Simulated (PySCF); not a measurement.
Gas-phase reaction: 2 Sb + 3 Cl₂ = 2 SbCl₃

Method: PySCF energies plus ideal-gas RRHO corrections (1 bar). † marks an energy on the PBE0/def2-TZVP geometry and frequencies. CCSD(T) freezes the core. Open shells (unrestricted): Sb (multiplicity 4); the rest are closed-shell singlets. Sb: scalar-relativistic def2 core potential, no spin-orbit coupling. CCSD(T) isn't extrapolated to the basis-set limit.

PBE/def2-TZVP† gives ΔH°(298 K) = -1184 kJ.

What do ωB97M-V/def2-TZVP†, LDA/def2-TZVP†, CCSD(T)/def2-SVP† give?

ωB97M-V/def2-TZVP†: -1169 kJ; LDA/def2-TZVP†: -1321 kJ; CCSD(T)/def2-SVP†: -1016 kJ. For scale, ΔH°(298 K) is -1184 kJ at this level, -1169 kJ at ωB97M-V/def2-TZVP†, and runs from -1321 to -897 kJ over the 18 levels computed.
